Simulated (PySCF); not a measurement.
Gas-phase reaction: 3 SiHF₂ + 3 N ⇌ SiF₄.NH₃ + 2 SiN + 2 F

Computed with PySCF and rigid-rotor harmonic-oscillator thermochemistry at 1 bar. † marks an energy on the PBE0/def2-TZVP geometry and frequencies; other levels use their own. 6-31G* has spherical d functions here. Open shells (unrestricted): SiHF₂ (multiplicity 2), N (multiplicity 4), SiN (multiplicity 2), F (multiplicity 2); the rest are closed-shell singlets. Spin-orbit splitting is ignored; it lowers the true energy and changes the entropy of F. B3LYP is the form with VWN-RPA correlation. Adducts (SiF₄.NH₃) have no counterpoise correction, and HF, PBE, BLYP, B3LYP and PBE0 lack dispersion. SiHF₂, SiF₄.NH₃: computed as isolated molecules; such fragments, hydroxides, amides, oligomers or adducts are transient or little studied in the gas.

```json
[
 {"level": "B3LYP/6-31G*", "ΔH°(298 K), kJ": "…"},
 {"level": "BLYP/def2-TZVP†", "ΔH°(298 K), kJ": "-279"},
 {"level": "PBE/def2-TZVP†", "ΔH°(298 K), kJ": "-291"},
 {"level": "PBE0/def2-SVP†", "ΔH°(298 K), kJ": "…"},
 {"level": "ωB97M-V/def2-TZVP†", "ΔH°(298 K), kJ": "-228"}
]
```

### Question
Fill in the missing entries.

### Answer

- B3LYP/6-31G*, ΔH°(298 K), kJ: -213
- PBE0/def2-SVP†, ΔH°(298 K), kJ: -230
